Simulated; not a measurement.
## Li4Co3SnP4O16: paramagnetic NMR shifts

How far does Co shift the 7Li, 31P and 119Sn resonances of Li4Co3SnP4O16 at 330 K?

Calculated with an electronic-structure code; DFT, PBEsol+U, plane-wave PAW, default files (PAW set soft_2), collinear spin, scalar-relativistic.

### 1. The structure

The structure is monoclinic, space group Pm (No. 6). Conventional cell: a = 4.825 Å, b = 6.065 Å, c = 10.727 Å, α = 90.00°, β = 91.23°, γ = 90.00°. Nearest to Sn lie 6 O at 2.30 to 2.61 Å. Nearest to Co lie 6 O at 2.05 to 2.25 Å. Co has 5 O at 2.05 to 2.22 Å nearest. Nearest to Co lie 6 O at 2.07 to 2.25 Å. Nearest to P lie 4 O at 1.52 to 1.58 Å. Nearest to P lie 4 O at 1.53 to 1.58 Å. Farther neighbours and most contacts between anions are not listed.

The cell is a computed entry of the Materials Project; it need not be the form that is stable at ambient conditions. The atoms were relaxed beforehand at this level of theory at fixed cell, with all moments parallel.

### 2. All moments parallel

The hyperfine field is read from the state with all Co moments parallel, which stands for the saturated paramagnet. A Hubbard U holds the open shell closer to the ion than the plain functional does, which changes how much spin reaches the ligands.

Contents of input.yaml:

```yaml
crystal:
  lattice:
    - [4.825077, 0.0, 0.0]
    - [0.0, 6.064766, 0.0]
    - [-0.229891, 0.0, 10.724816]
  atoms:
    - { symbol: Sn, position: [-0.0021995749, 0.5, 0.7152887871] }
    - { symbol: Co, position: [0.4762058294, 0.5, 0.2160932323], spin: 3.0 }
    - { symbol: Co, position: [0.4741989448, 0.0, 0.8002363203], spin: 3.0 }
    - { symbol: Co, position: [0.9921421471, 0.0, 0.2783758738], spin: 3.0 }
    - { symbol: P, position: [0.124159619, 0.0, 0.5798611258] }
    - { symbol: P, position: [0.4099806514, 0.0, 0.1008727089] }
    - { symbol: P, position: [0.5450151005, 0.5, 0.925895671] }
    - { symbol: P, position: [0.9312673738, 0.5, 0.3849980593] }
    - { symbol: O, position: [0.238995208, 0.0, 0.4453237607] }
    - { symbol: O, position: [0.2660994082, 0.1984926351, 0.6518802487] }
    - { symbol: O, position: [0.2660994082, 0.8015073649, 0.6518802487] }
    - { symbol: O, position: [0.2486047752, 0.5, 0.3867359954] }
    - { symbol: O, position: [0.2290483837, 0.5, 0.9372172874] }
    - { symbol: O, position: [0.2797815223, 0.2020322716, 0.1709224906] }
    - { symbol: O, position: [0.2797815223, 0.7979677284, 0.1709224906] }
    - { symbol: O, position: [0.2721360397, 0.0, 0.9680831435] }
    - { symbol: O, position: [0.6979395129, 0.5, 0.0554110469] }
    - { symbol: O, position: [0.6541430787, 0.7084519804, 0.8549733987] }
    - { symbol: O, position: [0.6541430787, 0.2915480196, 0.8549733987] }
    - { symbol: O, position: [0.7278258987, 0.0, 0.1025516946] }
    - { symbol: O, position: [0.8084639961, 0.0, 0.5823997867] }
    - { symbol: O, position: [0.7959932126, 0.7050810753, 0.3182858397] }
    - { symbol: O, position: [0.7959932126, 0.2949189247, 0.3182858397] }
    - { symbol: O, position: [0.8041233265, 0.5, 0.5173833496] }
    - { symbol: Li, position: [0.534696071, 0.2422230392, 0.486053506] }
    - { symbol: Li, position: [0.534696071, 0.7577769608, 0.486053506] }
    - { symbol: Li, position: [0.9803320913, 0.7459638969, 0.0195205947] }
    - { symbol: Li, position: [0.9803320913, 0.2540361031, 0.0195205947] }
magnetization:
  spin_polarized: true
kpoints:
  mp_grid: { grid: [4, 4, 2] }
scf:
  lower_state_search: "off"
  occupations: { method: fermi_dirac, width: 0.02 }
hamiltonian:
  xc: pbesol
  hubbard: [{ species: Co, l: d, u_eff: 3.3 }]
output:
  efg:
    contact_densities: true
    quadrupole_moments_barn: { Co: 0.42, O: -0.02558, Li: -0.0401 }
  forces: false
  write_density: true
  write_potential: true
  elf: true
  volumetric_format: npy
```

Run with:

```
$ dft run input.yaml --threads 4 --pin off --max-ram 16384MiB --backend cpu --events-out ev --progress --plain --runs-dir out
```

Numbers of over 12 decimals in the logs are rounded to 6 here.

Output:

```text
[a pick of lines, long numbers rounded; other set-up, energy and force rows are left out]
Functional definition: PBEsol
Crystal: 28 atoms, lattice volume = 313.840 Å³
Basis set: ecut = 420 eV, 6075 PW (Γ)
Symmetry: 2 space group operations
Magnetic group: BNS 6.18 (UNI 25), of the structure as read, at distance tolerance 6.8e-5 Å
k-points: 18 of 32 (time reversal used)
Functional: x = pbesol(κ = 0.804, μ = 0.123457), c = pbesol(β = 0.046)
SCF iter   1: F=—  HF=-34028.507410 eV  |F-HF|=—  |Δ(HF+E_count)|=         —  Δρ=3.17e-1 (↑7.52e-2 ↓3.17e-1)  dr2=4.67e2  dr2_m=4.60e1  M=2.178 μB ∫|m|=2.217 μB  β_m=0.30  ethr=3.10e-3  ⟨swp⟩=6.9  Hψ=20773  notcnv=0  defer=182
preconditioner: auto → Kerker (q_TF=auto, 2.516 Å⁻¹)  [metal: Δε(μ)=0.001 eV  Ē_g=16.148 eV  σ=0.020 eV  W_gap=0.02  n_scr=82 (ndim 8)  ℏωp=26.6 eV  f_vac=0.006  D(μ)=30.89/eV (n_scr^D=392)]
SCF iter   2: F=—  HF=-33987.382717 eV  |F-HF|=—  |Δ(HF+E_count)|=    4.11e1  Δρ=7.62e-2 (↑6.35e-2 ↓7.62e-2)  dr2=3.24e1  dr2_m=1.75e0  M=9.000 μB ∫|m|=9.094 μB  β_m=0.30  ethr=3.10e-3  ⟨swp⟩=4.0  Hψ=10437  notcnv=0  defer=865
SCF iter   3: F=—  HF=-33983.079707 eV  |F-HF|=—  |Δ(HF+E_count)|=    4.30e0  Δρ=1.15e-1 (↑3.27e-2 ↓1.15e-1)  dr2=5.99e1  dr2_m=8.31e0  M=9.000 μB ∫|m|=9.070 μB  β_m=0.30  ethr=3.10e-3  ⟨swp⟩=3.1  Hψ=9372  notcnv=0  defer=895
SCF iter   4: F=—  HF=-33982.763480 eV  |F-HF|=—  |Δ(HF+E_count)|=   3.16e-1  Δρ=8.82e-2 (↑2.57e-2 ↓8.82e-2)  dr2=2.77e1  dr2_m=5.40e0  M=9.000 μB ∫|m|=9.079 μB  β_m=0.30  ethr=3.10e-3  ⟨swp⟩=2.9  Hψ=8922  notcnv=0  defer=900
SCF iter   5: F=—  HF=-33984.651284 eV  |F-HF|=—  |Δ(HF+E_count)|=    1.89e0  Δρ=1.36e-1 (↑2.24e-2 ↓1.36e-1)  dr2=8.50e1  dr2_m=1.06e1  M=9.000 μB ∫|m|=9.094 μB  β_m=0.18  ethr=3.10e-3  ⟨swp⟩=3.1  Hψ=8200  notcnv=0  defer=899  recentre
SCF iter   6: F=—  HF=-33982.384456 eV  |F-HF|=—  |Δ(HF+E_count)|=    2.27e0  Δρ=5.70e-2 (↑1.84e-2 ↓5.70e-2)  dr2=1.17e1  dr2_m=2.34e0  M=8.996 μB ∫|m|=9.067 μB  β_m=0.11  ethr=3.10e-3  ⟨swp⟩=2.7  Hψ=8914  notcnv=0  defer=900
SCF iter   7: F=—  HF=-33982.629441 eV  |F-HF|=—  |Δ(HF+E_count)|=   2.45e-1  Δρ=3.15e-2 (↑1.52e-2 ↓3.15e-2)  dr2=3.25e0  dr2_m=5.43e-1  M=9.000 μB ∫|m|=9.071 μB  β_m=0.27  ethr=3.10e-3  ⟨swp⟩=2.3  Hψ=5083  notcnv=0  defer=898
SCF iter   8: F=—  HF=-33982.914957 eV  |F-HF|=—  |Δ(HF+E_count)|=   2.86e-1  Δρ=2.85e-2 (↑9.66e-3 ↓2.85e-2)  dr2=1.56e0  dr2_m=5.08e-1  M=9.000 μB ∫|m|=9.085 μB  β_m=0.46  ethr=1.68e-3  ⟨swp⟩=2.7  Hψ=5346  notcnv=0  defer=897
SCF iter   9: F=—  HF=-33983.729510 eV  |F-HF|=—  |Δ(HF+E_count)|=   8.15e-1  Δρ=2.52e-2 (↑5.04e-3 ↓2.52e-2)  dr2=1.19e0  dr2_m=3.90e-1  M=9.000 μB ∫|m|=9.090 μB  β_m=0.82  ethr=8.10e-4  ⟨swp⟩=3.2  Hψ=8634  notcnv=0  defer=851
SCF iter  10: F=—  HF=-33983.942881 eV  |F-HF|=—  |Δ(HF+E_count)|=   2.13e-1  Δρ=2.16e-2 (↑5.94e-3 ↓2.16e-2)  dr2=7.02e-1  dr2_m=3.78e-1  M=9.000 μB ∫|m|=9.075 μB  β_m=0.76  ethr=6.19e-4  ⟨swp⟩=2.8  Hψ=8437  notcnv=0  defer=858
[...]
preconditioner: auto → Resta (q_TF=auto, 2.516 Å⁻¹)  ε∞=4.0  [insulator: Δε(μ)=1.443 eV  Ē_g=15.416 eV  σ=0.020 eV  W_gap=1.00  n_scr=82 (ndim 8)  ℏωp=26.6 eV  f_vac=0.062  D(μ)=0.00/eV (n_scr^D=0)  ε∞_Penn≈4.0]
[...]
SCF iter  47: F=—  HF=-33984.769218 eV  |F-HF|=—  |Δ(HF+E_count)|=   1.76e-5  Δρ=4.10e-5 (↑2.01e-5 ↓4.10e-5)  dr2=4.13e-6  dr2_m=8.64e-7  M=9.000 μB ∫|m|=9.080 μB  β_m=0.97  ethr=8.23e-9  ⟨swp⟩=2.1  Hψ=7355  notcnv=0  defer=859
SCF iter  48: F=—  HF=-33984.769235 eV  |F-HF|=—  |Δ(HF+E_count)|=   1.66e-5  Δρ=3.73e-5 (↑2.42e-5 ↓3.73e-5)  dr2=5.52e-6  dr2_m=5.17e-7  M=9.000 μB ∫|m|=9.080 μB  β_m=0.98  ethr=2.14e-9  ⟨swp⟩=3.0  Hψ=8129  notcnv=0  defer=859
SCF iter  49: F=—  HF=-33984.769243 eV  |F-HF|=—  |Δ(HF+E_count)|=   7.77e-6  Δρ=3.59e-5 (↑2.48e-5 ↓3.59e-5)  dr2=6.09e-6  dr2_m=4.13e-7  M=9.000 μB ∫|m|=9.080 μB  β_m=0.82  ethr=2.14e-9  ⟨swp⟩=3.0  Hψ=7718  notcnv=0  defer=859
SCF iter  50: F=—  HF=-33984.769253 eV  |F-HF|=—  |Δ(HF+E_count)|=   1.05e-5  Δρ=2.10e-5 (↑1.13e-5 ↓2.10e-5)  dr2=1.40e-6  dr2_m=2.11e-7  M=9.000 μB ∫|m|=9.080 μB  β_m=1.00  ethr=2.14e-9  ⟨swp⟩=2.1  Hψ=7293  notcnv=0  defer=859
SCF iter  51: F=—  HF=-33984.769261 eV  |F-HF|=—  |Δ(HF+E_count)|=   7.70e-6  Δρ=1.91e-5 (↑1.57e-5 ↓1.91e-5)  dr2=2.06e-6  dr2_m=1.00e-7  M=9.000 μB ∫|m|=9.080 μB  β_m=0.90  ethr=7.23e-10  ⟨swp⟩=3.0  Hψ=8271  notcnv=0  defer=859
SCF iter  52: F=—  HF=-33984.769263 eV  |F-HF|=—  |Δ(HF+E_count)|=   2.03e-6  Δρ=1.10e-5 (↑6.64e-6 ↓1.10e-5)  dr2=3.65e-7  dr2_m=6.06e-8  M=9.000 μB ∫|m|=9.080 μB  β_m=0.95  ethr=7.23e-10  ⟨swp⟩=2.3  Hψ=7322  notcnv=0  defer=859
SCF iter  53: F=—  HF=-33984.769263 eV  |F-HF|=—  |Δ(HF+E_count)|=   5.45e-7  Δρ=1.13e-5 (↑7.87e-6 ↓1.13e-5)  dr2=4.94e-7  dr2_m=4.24e-8  M=9.000 μB ∫|m|=9.080 μB  β_m=0.95  ethr=1.89e-10  ⟨swp⟩=2.8  Hψ=7532  notcnv=0  defer=859
SCF iter  54: F=—  HF=-33984.769264 eV  |F-HF|=—  |Δ(HF+E_count)|=   3.55e-7  Δρ=8.20e-6 (↑5.03e-6 ↓8.20e-6)  dr2=2.47e-7  dr2_m=2.62e-8  M=9.000 μB ∫|m|=9.080 μB  β_m=0.98  ethr=1.89e-10  ⟨swp⟩=2.1  Hψ=7258  notcnv=0  defer=859
SCF iter  55: F=—  HF=-33984.769264 eV  |F-HF|=—  |Δ(HF+E_count)|=   4.11e-7  Δρ=8.92e-6 (↑7.22e-6 ↓8.92e-6)  dr2=3.87e-7  dr2_m=1.66e-8  M=9.000 μB ∫|m|=9.080 μB  β_m=0.82  ethr=1.28e-10  ⟨swp⟩=2.4  Hψ=7322  notcnv=0  defer=859
[...]
electrostatic potential = -620.941718 V   contact ρ = 2144.063315 e/Å³   contact ρ_s (e/Å³): all electrons +0.284556, valence +0.335932
  atom  11  O  V_zz =    +7.017816   η = 0.3353   by run symmetry: allowed   C_q = -4.3407 MHz
            electrostatic potential = -620.941718 V   contact ρ = 2144.063315 e/Å³   contact ρ_s (e/Å³): all electrons +0.284556, valence +0.335932
  atom  12  O  V_zz =    +8.612426   η = 0.4287   by run symmetry: allowed   C_q = -5.3270 MHz
            electrostatic potential = -621.109611 V   contact ρ = 2142.938925 e/Å³   contact ρ_s (e/Å³): all electrons +0.378065, valence +0.416039
  atom  13  O  V_zz =    +7.864376   η = 0.2924   by run symmetry: allowed   C_q = -4.8643 MHz
            electrostatic potential = -621.423192 V   contact ρ = 2143.483604 e/Å³   contact ρ_s (e/Å³): all electrons +0.009142, valence +0.016167
  atom  14  O  V_zz =    +7.961451   η = 0.6982   by run symmetry: allowed   C_q = -4.9243 MHz
            electrostatic potential = -620.996881 V   contact ρ = 2142.828929 e/Å³   contact ρ_s (e/Å³): all electrons +0.793965, valence +0.894445
  atom  15  O  V_zz =    +7.961451   η = 0.6982   by run symmetry: allowed   C_q = -4.9243 MHz
            electrostatic potential = -620.996881 V   contact ρ = 2142.828929 e/Å³   contact ρ_s (e/Å³): all electrons +0.793965, valence +0.894445
  atom  16  O  V_zz =    +9.110719   η = 0.4703   by run symmetry: allowed   C_q = -5.6352 MHz
            electrostatic potential = -621.253045 V   contact ρ = 2142.581733 e/Å³   contact ρ_s (e/Å³): all electrons +0.452033, valence +0.517297
  atom  17  O  V_zz =    +8.326992   η = 0.5243   by run symmetry: allowed   C_q = -5.1504 MHz
            electrostatic potential = -621.290727 V   contact ρ = 2142.515231 e/Å³   contact ρ_s (e/Å³): all electrons +0.440328, valence +0.484503
  atom  18  O  V_zz =    +9.114858   η = 0.3514   by run symmetry: allowed   C_q = -5.6377 MHz
            electrostatic potential = -621.074085 V   contact ρ = 2143.042945 e/Å³   contact ρ_s (e/Å³): all electrons +0.342417, valence +0.401750
  atom  19  O  V_zz =    +9.114858   η = 0.3514   by run symmetry: allowed   C_q = -5.6377 MHz
            electrostatic potential = -621.074085 V   contact ρ = 2143.042945 e/Å³   contact ρ_s (e/Å³): all electrons +0.342417, valence +0.401750
  atom  20  O  V_zz =    +8.880005   η = 0.2782   by run symmetry: allowed   C_q = -5.4925 MHz
            electrostatic potential = -621.228616 V   contact ρ = 2142.811952 e/Å³   contact ρ_s (e/Å³): all electrons +0.366360, valence +0.403335
  atom  21  O  V_zz =    +7.991733   η = 0.0336   by run symmetry: allowed   C_q = -4.9431 MHz
            electrostatic potential = -621.404839 V   contact ρ = 2143.477446 e/Å³   contact ρ_s (e/Å³): all electrons +0.077326, valence +0.091222
  atom  22  O  V_zz =    +7.956040   η = 0.6981   by run symmetry: allowed   C_q = -4.9210 MHz
            electrostatic potential = -620.912908 V   contact ρ = 2142.910730 e/Å³   contact ρ_s (e/Å³): all electrons +0.740892, valence +0.829626
  atom  23  O  V_zz =    +7.956040   η = 0.6981   by run symmetry: allowed   C_q = -4.9210 MHz
            electrostatic potential = -620.912908 V   contact ρ = 2142.910730 e/Å³   contact ρ_s (e/Å³): all electrons +0.740892, valence +0.829626
  atom  24  O  V_zz =    +8.448511   η = 0.2847   by run symmetry: allowed   C_q = -5.2256 MHz
            electrostatic potential = -621.167326 V   contact ρ = 2143.186569 e/Å³   contact ρ_s (e/Å³): all electrons +0.036159, valence +0.049665
  atom  25  Li V_zz =    -0.097867   η = 0.7193   by run symmetry: allowed   C_q = +0.0949 MHz
            electrostatic potential = -169.151337 V   contact ρ = 92.869253 e/Å³   contact ρ_s (e/Å³): all electrons +0.000458, valence +0.000463
  atom  26  Li V_zz =    -0.097867   η = 0.7193   by run symmetry: allowed   C_q = +0.0949 MHz
            electrostatic potential = -169.151337 V   contact ρ = 92.869253 e/Å³   contact ρ_s (e/Å³): all electrons +0.000458, valence +0.000463
  atom  27  Li V_zz =    +0.109189   η = 0.5971   by run symmetry: allowed   C_q = -0.1059 MHz
            electrostatic potential = -169.433805 V   contact ρ = 92.882791 e/Å³   contact ρ_s (e/Å³): all electrons +0.000525, valence +0.000538
  atom  28  Li V_zz =    +0.109189   η = 0.5971   by run symmetry: allowed   C_q = -0.1059 MHz
            electrostatic potential = -169.433805 V   contact ρ = 92.882791 e/Å³   contact ρ_s (e/Å³): all electrons +0.000525, valence +0.000538
--- Band table (eV; the first three rows and the last of 36) ---
  k-point 0 ↑: bands = ["-89.9313", "-89.6713", "-89.6340", "-53.5456", "-53.5203", "-53.5178", "-53.4651", "-53.1399", "-53.0317", "-52.9487", "-52.6225", "-52.5706", "-37.0891", "-37.0795", "-36.8222", "-36.8126", "-15.0855", "-14.9002", "-14.8777", "-14.6557", "-13.8244", "-13.7800", "-13.7174", "-13.6875", "-13.6788", "-12.4827", "-12.4064", "-12.4030", "-12.3205", "-12.2613", "-12.2583", "-12.2187", "-12.1998",  [...]
  k-point 1 ↑: bands = ["-89.9313", "-89.6713", "-89.6340", "-53.5456", "-53.5203", "-53.5178", "-53.4651", "-53.1399", "-53.0317", "-52.9487", "-52.6225", "-52.5707", "-37.0891", "-37.0795", "-36.8222", "-36.8126", "-15.0697", "-14.9506", "-14.8456", "-14.6536", "-13.8244", "-13.7802", "-13.7174", "-13.6875", "-13.6781", "-12.4599", "-12.4058", "-12.4027", "-12.3357", "-12.2862", "-12.2636", "-12.2142", "-12.1979",  [...]
  k-point 2 ↑: bands = ["-89.9313", "-89.6713", "-89.6340", "-53.5456", "-53.5203", "-53.5178", "-53.4651", "-53.1399", "-53.0317", "-52.9487", "-52.6225", "-52.5707", "-37.0878", "-37.0808", "-36.8208", "-36.8139", "-15.0477", "-14.9077", "-14.8654", "-14.6926", "-13.8178", "-13.7613", "-13.7187", "-13.6878", "-13.6790", "-12.5055", "-12.4160", "-12.3995", "-12.3332", "-12.3061", "-12.2609", "-12.1924", "-12.1708",  [...]
  k-point 17 ↓: bands = ["-86.7334", "-86.4421", "-86.3986", "-50.3235", "-50.2321", "-50.1262", "-50.0885", "-50.0526", "-49.9083", "-49.8428", "-49.7037", "-49.6776", "-37.0854", "-37.0827", "-36.8180", "-36.8162", "-14.8398", "-14.8386", "-14.6581", "-14.6396", "-13.7812", "-13.7308", "-13.7188", "-13.6756", "-13.6727", "-12.5053", "-12.4509", "-12.3393", "-12.3342", "-12.2502", "-12.2090", "-12.1952", "-12.1674", [...]
Occupation matrices written to <dir>
[key lines of the parts left out:]
SCF converged after 56 iterations
Magnetization: 9.0000 μB (101.0000 up, 92.0000 down)
Free energy (F): -33984.769264 eV
Fermi energy:    7.592759 eV
```

Elapsed: 2 min, on 4 threads of Intel Xeon Platinum 8375C at 2.90GHz (Ice Lake), shared host; peak memory 2.1 GiB.

The cell holds 9.00 μB on 3 Co, so S = 1.50. The contact field is B = (2μ₀/3) μB ρ_s, 7.769 T for 1 e/Å³, and A_iso = γB/(2πS) sums over all ions. The valence part leaves out the polarisation of the shells that the files keep in the core (H has none; for Li and Na most or all inner electrons count as valence):

| site | atom | atoms in cell | links to Co | field (T) | valence part (T) | A_iso (MHz) |
| --- | --- | --- | --- | --- | --- | --- |
| Li(1) | 25 | 2 | 4 Co through links of 92 to 95° (3), 108 to 112° (2) and 123° (1) | 0.00356 | 0.00360 | 0.0392 |
| Li(2) | 27 | 2 | 5 Co through links of 92° (2), 110 to 114° (2) and 121 to 123° (2) | 0.00408 | 0.00418 | 0.0450 |
| P(1) | 5 | 1 | 3 Co through links of 97° (2) and 125° (2) | 0.392 | 0.383 | 4.50 |
| P(2) | 6 | 1 | 5 Co through links of 95° (2) and 124 to 127° (4) | 0.917 | 0.906 | 10.5 |
| P(3) | 7 | 1 | 3 Co through links of 120° (1) and 133° (2) | 0.817 | 0.806 | 9.39 |
| P(4) | 8 | 1 | 4 Co through links of 93° (2) and 121 to 126° (3) | 0.754 | 0.744 | 8.67 |
| Sn | 1 | 1 | 4 Co through links of 117 to 122° (4) | 3.43 | 3.39 | -36.5 |
| O(1) | 9 | 1 | bonded to 1 Co at 2.13 Å | 3.47 | 3.79 | -13.4 |
| O(2) | 10 | 2 | bonded to 1 Co at 2.22 Å | 2.21 | 2.61 | -8.51 |
| O(3) | 12 | 1 | bonded to 1 Co at 2.15 Å | 2.94 | 3.23 | -11.3 |
| O(4) | 13 | 1 | nearest Co at 3.20 Å | 0.0710 | 0.126 | -0.273 |
| O(5) | 14 | 2 | bonded to 2 Co at 2.09 to 2.20 Å | 6.17 | 6.95 | -23.7 |
| O(6) | 16 | 1 | bonded to 1 Co at 2.07 Å | 3.51 | 4.02 | -13.5 |
| O(7) | 17 | 1 | bonded to 1 Co at 2.05 Å | 3.42 | 3.76 | -13.2 |
| O(8) | 18 | 2 | bonded to 1 Co at 2.05 Å | 2.66 | 3.12 | -10.2 |
| O(9) | 20 | 1 | bonded to 1 Co at 2.25 Å | 2.85 | 3.13 | -11.0 |
| O(10) | 21 | 1 | nearest Co at 2.87 Å | 0.601 | 0.709 | -2.31 |
| O(11) | 22 | 2 | bonded to 2 Co at 2.07 to 2.25 Å | 5.76 | 6.45 | -22.2 |
| O(12) | 24 | 1 | no Co within 3.2 Å | 0.281 | 0.386 | -1.08 |

Spin density in the ac plane at fractional y = 0.500, with atoms of Sn and Co and P and O within 0.2 Å of it.

Ten even steps from '0' (0.0 e/Å³) to '9' (6.0 e/Å³), each cell a mean:
```
00000000000000
00000000000000
00000000000000
00000000000000
00000000000000
00000000000000
00000000000000
00000000000000
00000000000000
00000000000000
00000000000000
00000000000000
00000000000000
00000000000000
00000000000000
00000000000000
00000000000000
00000022000000
00000199100000
00000143000000
00000000000000
00000000000000
00000000000000
00000000000000
```
Columns run along a (4.8 Å), rows up along c (10.7 Å). Atoms in or near the plane, at fractional coordinates: Sn at (0.00, 0.72), Co at (0.48, 0.22), P at (0.55, 0.93), P at (0.93, 0.38), O at (0.25, 0.39), O at (0.23, 0.94), O at (0.70, 0.06), O at (0.80, 0.52).

[end of part 1 of 2]

[Logs are printed without paths, hosts, clocks, repeated set-up lines and the standing remarks that a program may print on its own settings, such as how far it seeks lower states.]

[Hosts, paths, dates, database ids (printed as entryN), source tags and the programs' standing remarks are cut or masked in the printed files.]
